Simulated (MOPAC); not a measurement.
Input file for MOPAC: PM7 on C3H7F (SMILES CCCF), a point of a torsion scan.

```
PM7 1SCF PRECISE CHARGE=0 THREADS=1
C3H7F

C     -1.27244632 1    -0.22819038 1    -0.04953633 1
C     -0.01703900 1     0.63817538 1    -0.03390251 1
C      1.26484347 1    -0.19336530 1     0.11234996 1
F      1.06813098 1    -1.50458498 1    -0.24730456 1
H     -1.34427734 1    -0.81624708 1     0.86269917 1
H     -2.15608951 1     0.39973083 1    -0.12964787 1
H     -1.25101191 1    -0.91108865 1    -0.89420557 1
H      0.02335816 1     1.20468170 1    -0.96678150 1
H     -0.06277239 1     1.35297388 1     0.78810332 1
H      1.59784523 1    -0.22594350 1     1.15582993 1
H      2.07505769 1     0.18619915 1    -0.51690048 1
```

Program output:

```
*******************************************************************************
 **                                                                           **
 **                              MOPAC v23.2.5                                **
 **                                                                           **
 *******************************************************************************
 ** MOPAC's Digital Object Identifier: https://doi.org/10.5281/zenodo.6511958 **
 **                                                                           **
 ** Please cite the open-source release paper for use of this MOPAC version:  **
 ** J. E. Moussa and J. J. P. Stewart (2026)                                  **
 ** MOPAC: An open-source semiempirical molecular orbital program             **
 ** J. Open Source Softw., 11(119), 8025, https://doi.org/10.21105/joss.08025 **
 *******************************************************************************

                              PM7 CALCULATION RESULTS

 *******************************************************************************
 *  PM7        - The PM7 Hamiltonian to be used
 *
 *
 *
 *                 CHARGE ON SYSTEM = 0
 *
 *
 *
 *  PRECISE    - TIGHTER CRITERIA TO BE USED
 *  1SCF       - DO 1 SCF AND THEN STOP
 *  THREADS=1  - MULTI-THREADING NOT USED
 *  T=         - A TIME OF 172800.0 SECONDS REQUESTED
 *  DUMP=N     - RESTART FILE WRITTEN EVERY 7200.0 SECONDS REQUESTED
 *******************************************************************************
PM7 1SCF PRECISE CHARGE=0 THREADS=1
 C3H7F

   ATOM   CHEMICAL          X               Y               Z
  NUMBER   SYMBOL      (ANGSTROMS)     (ANGSTROMS)     (ANGSTROMS)

     1       C         -1.27244632  *  -0.22819038  *  -0.04953633  *
     2       C         -0.01703900  *   0.63817538  *  -0.03390251  *
     3       C          1.26484347  *  -0.19336530  *   0.11234996  *
     4       F          1.06813098  *  -1.50458498  *  -0.24730456  *
     5       H         -1.34427734  *  -0.81624708  *   0.86269917  *
     6       H         -2.15608951  *   0.39973083  *  -0.12964787  *
     7       H         -1.25101191  *  -0.91108865  *  -0.89420557  *
     8       H          0.02335816  *   1.20468170  *  -0.96678150  *
     9       H         -0.06277239  *   1.35297388  *   0.78810332  *
    10       H          1.59784523  *  -0.22594350  *   1.15582993  *
    11       H          2.07505769  *   0.18619915  *  -0.51690048  *



          CARTESIAN COORDINATES

    NO.       ATOM           X           Y           Z

     1         C         -1.2724     -0.2282     -0.0495
     2         C         -0.0170      0.6382     -0.0339
     3         C          1.2648     -0.1934      0.1123
     4         F          1.0681     -1.5046     -0.2473
     5         H         -1.3443     -0.8162      0.8627
     6         H         -2.1561      0.3997     -0.1296
     7         H         -1.2510     -0.9111     -0.8942
     8         H          0.0234      1.2047     -0.9668
     9         H         -0.0628      1.3530      0.7881
    10         H          1.5978     -0.2259      1.1558
    11         H          2.0751      0.1862     -0.5169

 General Reference for PM7:
 "Optimization of Parameters for Semiempirical Methods VI: More Modifications to the
 NDDO Approximations and Re-optimization of Parameters", J. J. P. Stewart, J. Mol. Mod., 1:32, 19 (2013)
 https://link.springer.com/article/10.1007/s00894-012-1667-x

           Empirical Formula: C3 H7 F  =    11 atoms



      MOLECULAR POINT GROUP   :   C1


      RHF CALCULATION, NO. OF DOUBLY OCCUPIED LEVELS = 13


 -------------------------------------------------------------------------------
 PM7 1SCF PRECISE CHARGE=0 THREADS=1
 C3H7F



     1SCF WAS SPECIFIED, SO BFGS WAS NOT USED
     SCF FIELD WAS ACHIEVED


                              PM7 CALCULATION
                                                       MOPAC v23.2.5 Linux




          FINAL HEAT OF FORMATION =        -60.67120 KCAL/MOL =    -253.84832 KJ/MOL


          COSMO AREA              =        102.78 SQUARE ANGSTROMS
          COSMO VOLUME            =         87.16 CUBIC ANGSTROMS

          IONIZATION POTENTIAL    =         11.714493 EV
          HOMO LUMO ENERGIES (EV) =        -11.714  3.128
          NO. OF FILLED LEVELS    =         13
          MOLECULAR WEIGHT        =         62.0867         POINT GROUP:  C1

          MOLECULAR DIMENSIONS (Angstroms)

            Atom       Atom       Distance
            H    11    H     6     4.25419
            F     4    H     9     2.94285
            H    10    H     8     2.57093


          SCF CALCULATIONS        =          1





   ATOM   CHEMICAL          X               Y               Z
  NUMBER   SYMBOL      (ANGSTROMS)     (ANGSTROMS)     (ANGSTROMS)

     1       C         -1.27244632  *  -0.22819038  *  -0.04953633  *
     2       C         -0.01703900  *   0.63817538  *  -0.03390251  *
     3       C          1.26484347  *  -0.19336530  *   0.11234996  *
     4       F          1.06813098  *  -1.50458498  *  -0.24730456  *
     5       H         -1.34427734  *  -0.81624708  *   0.86269917  *
     6       H         -2.15608951  *   0.39973083  *  -0.12964787  *
     7       H         -1.25101191  *  -0.91108865  *  -0.89420557  *
     8       H          0.02335816  *   1.20468170  *  -0.96678150  *
     9       H         -0.06277239  *   1.35297388  *   0.78810332  *
    10       H          1.59784523  *  -0.22594350  *   1.15582993  *
    11       H          2.07505769  *   0.18619915  *  -0.51690048  *

                             CARTESIAN COORDINATES

   1    C       -1.272446320    -0.228190380    -0.049536330
   2    C       -0.017039000     0.638175380    -0.033902510
   3    C        1.264843470    -0.193365300     0.112349960
   4    F        1.068130980    -1.504584980    -0.247304560
   5    H       -1.344277340    -0.816247080     0.862699170
   6    H       -2.156089510     0.399730830    -0.129647870
   7    H       -1.251011910    -0.911088650    -0.894205570
   8    H        0.023358160     1.204681700    -0.966781500
   9    H       -0.062772390     1.352973880     0.788103320
  10    H        1.597845230    -0.225943500     1.155829930
  11    H        2.075057690     0.186199150    -0.516900480


           Empirical Formula: C3 H7 F  =    11 atoms



      MOLECULAR POINT GROUP   :   C1


                  EIGENVALUES
 -40.08514 -28.40089 -24.18526 -20.41476 -17.22751 -16.80285 -15.68462 -15.19349
 -14.22664 -13.27059 -12.76827 -12.15692 -11.71449   3.12843   3.69180   4.33664
   5.08823   5.56974   5.64756   5.86263   6.04693   6.32256   7.04326


              NET ATOMIC CHARGES AND DIPOLE CONTRIBUTIONS

  ATOM NO.   TYPE          CHARGE      No. of ELECS.   s-Pop       p-Pop
    1          C          -0.422602        4.4226     1.04676     3.37584
    2          C          -0.289285        4.2893     1.05601     3.23327
    3          C          -0.050844        4.0508     1.10298     2.94786
    4          F          -0.218464        7.2185     1.97121     5.24726
    5          H           0.149210        0.8508     0.85079
    6          H           0.140919        0.8591     0.85908
    7          H           0.154858        0.8451     0.84514
    8          H           0.142049        0.8580     0.85795
    9          H           0.141335        0.8587     0.85866
   10          H           0.126215        0.8738     0.87378
   11          H           0.126609        0.8734     0.87339
 DIPOLE           X         Y         Z       TOTAL
 POINT-CHG.     0.027     1.927     0.507     1.993
 HYBRID        -0.016    -0.214    -0.058     0.222
 SUM            0.012     1.713     0.449     1.771


          ATOMIC ORBITAL ELECTRON POPULATIONS

     Atom    s        px        py        pz
    1  C   1.04676   1.06144   1.12805   1.18635
    2  C   1.05601   0.99922   1.07018   1.16388
    3  C   1.10298   1.03088   0.81068   1.10631
    4  F   1.97121   1.97780   1.32319   1.94627
    5  H   0.85079
    6  H   0.85908
    7  H   0.84514
    8  H   0.85795
    9  H   0.85866
   10  H   0.87378
   11  H   0.87339

 **********************
 *                    *
 * JOB ENDED NORMALLY *
 *                    *
 **********************




 == MOPAC DONE ==
```

The run finished.

Cost: very roughly 0.020 core-seconds.
